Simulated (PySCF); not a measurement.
Gas-phase reaction: 3 InH2Cl + NH2 → InCl3.NH3 + 2 InH + 3 H

Energies from PySCF, thermal terms from the rigid-rotor harmonic-oscillator model, ideal gas at 1 bar. † marks an energy on the PBE0/def2-TZVP geometry and frequencies; other levels use their own. MP2 and CCSD(T) freeze the core. Open shells (unrestricted): NH2 (multiplicity 2), H (multiplicity 2); the rest are closed-shell singlets. B3LYP is the form with VWN-RPA correlation. In: scalar-relativistic def2 core potential, no spin-orbit coupling. Adducts (InCl3.NH3) have no counterpoise correction, and HF, PBE, BLYP, B3LYP and PBE0 lack dispersion. InH2Cl, InCl3.NH3, InH: computed as isolated molecules; such fragments, hydroxides, amides, oligomers or adducts are transient or little studied in the gas. MP2 isn't extrapolated to the basis-set limit. CCSD(T) isn't extrapolated to the basis-set limit.

```tsv
level	ΔH°(298 K), kJ
B3LYP/def2-TZVP†	___
BLYP/def2-TZVP†	354
CCSD(T)/def2-SVP†	313
HF/def2-TZVP†	295
M06-2X/def2-TZVP†	___
MP2/def2-SVP†	281
PBE/def2-SVP	___
PBE/def2-TZVP†	___
PBE0/def2-TZVP	360
r2SCAN/def2-TZVP†	391
ωB97M-V/def2-TZVP†	377
```

Problem. Complete the blanks.

Solution. 
- B3LYP/def2-TZVP†, ΔH°(298 K), kJ: 371
- M06-2X/def2-TZVP†, ΔH°(298 K), kJ: 336
- PBE/def2-SVP, ΔH°(298 K), kJ: 308
- PBE/def2-TZVP†, ΔH°(298 K), kJ: 344
